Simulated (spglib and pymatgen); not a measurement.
Ti(CrS2)2: one structure

This cell was written in a non-standard basis with a shifted origin.

```cif
data_Cr2S4Ti
_chemical_formula_sum 'Cr2 S4 Ti1'
_space_group_name_H-M_alt 'P 1'
_space_group_IT_number 1
_cell_length_a 6.78084
_cell_length_b 6.73870
_cell_length_c 6.14926
_cell_angle_alpha 63.295
_cell_angle_beta 62.596
_cell_angle_gamma 117.032
loop_
_space_group_symop_operation_xyz
  'x, y, z'
loop_
_atom_site_label
_atom_site_type_symbol
_atom_site_fract_x
_atom_site_fract_y
_atom_site_fract_z
_atom_site_occupancy
Cr1 Cr 0.98882 0.17607 0.50071 1
Cr2 Cr 0.51666 0.64823 0.52927 1
S1 S 0.61765 0.54724 0.17503 1
S2 S 0.38198 0.78291 0.83315 1
S3 S 0.12350 0.04139 0.19683 1
S4 S 0.88783 0.27706 0.85495 1
Ti1 Ti 0.25274 0.91215 0.51499 1
```

Question: What is the symmetry of this crystal? Give space group, standard cell and sites.

Answer: Monoclinic, point group 2/m, Pearson symbol mS14; the primitive cell holds 7 atoms. Sites, in one of the equivalent choices of origin:

Space group C2/m (No. 12); a = 13.0230 Å, b = 3.4700 Å, c = 6.1493 Å, α = γ = 90.00°, β = 117.71°

| atom | site | symmetry | x | y | z |
|---|---|---|---|---|---|
| Ti | 2a | 2/m | 0.0000 | 0.0000 | 0.0000 |
| Cr | 4i | m | 0.2639 | 0.0000 | 0.2782 |
| S | 4i | m | 0.3649 | 0.0000 | 0.0249 |
| S | 4i | m | 0.1292 | 0.0000 | 0.4474 |

Coordinates from mp-1078058 of the Materials Project (computed, not measured). Analysis: spglib and pymatgen, 0.01 Å.
